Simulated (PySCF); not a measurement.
Gas-phase reaction: In₂O + 2 ClO ⇌ 2 InCl + 3 O

Computed with PySCF (xtb for GFN2) and rigid-rotor harmonic-oscillator thermochemistry at 1 bar. † marks an energy on the PBE0/def2-TZVP geometry and frequencies; other levels use their own. Open shells (unrestricted): ClO (multiplicity 2, electronic degeneracy 4), O (multiplicity 3, electronic degeneracy 9); the rest are closed-shell singlets. GFN2 has no spin-polarisation term. Spin-orbit splitting is ignored; it lowers the true energy and changes the entropy of ClO, O. In: scalar-relativistic def2 core potential, no spin-orbit coupling. The harmonic model lacks anharmonicity and excited electronic states, which grow with temperature; levels with a mode under 35 cm⁻¹ are left out. Soft modes under 120 cm⁻¹ make the harmonic entropy rough for In₂O.

ΔH° and ΔS° at 298 K: BLYP/def2-TZVP† 526 kJ, 223 J/K; GFN2-xTB 1387 kJ, 232 J/K; M06-2X/def2-TZVP† 403 kJ, 223 J/K; PBE/def2-SVP 523 kJ, 217 J/K; PBE/def2-TZVP† 568 kJ, 223 J/K; PBE0/def2-QZVP† 425 kJ, 223 J/K.

With the heat capacities included, give log10 K (1 bar) at 500, 600, 1000, 1200, 2000 K from BLYP/def2-TZVP†, GFN2-xTB, M06-2X/def2-TZVP†, PBE/def2-SVP, PBE/def2-TZVP†, PBE0/def2-QZVP†.


```csv
T (K),BLYP/def2-TZVP†,GFN2-xTB,M06-2X/def2-TZVP†,PBE/def2-SVP,PBE/def2-TZVP†,PBE0/def2-QZVP†
500,-43.1,-132.7,-30.4,-43.2,-47.6,-32.7
600,-34.0,-108.5,-23.3,-34.1,-37.7,-25.2
1000,-15.5,-60.1,-9.1,-15.7,-17.7,-10.3
1200,-10.9,-48.0,-5.6,-11.1,-12.8,-6.5
2000,-1.6,-23.8,1.6,-2.0,-2.8,1.0
```
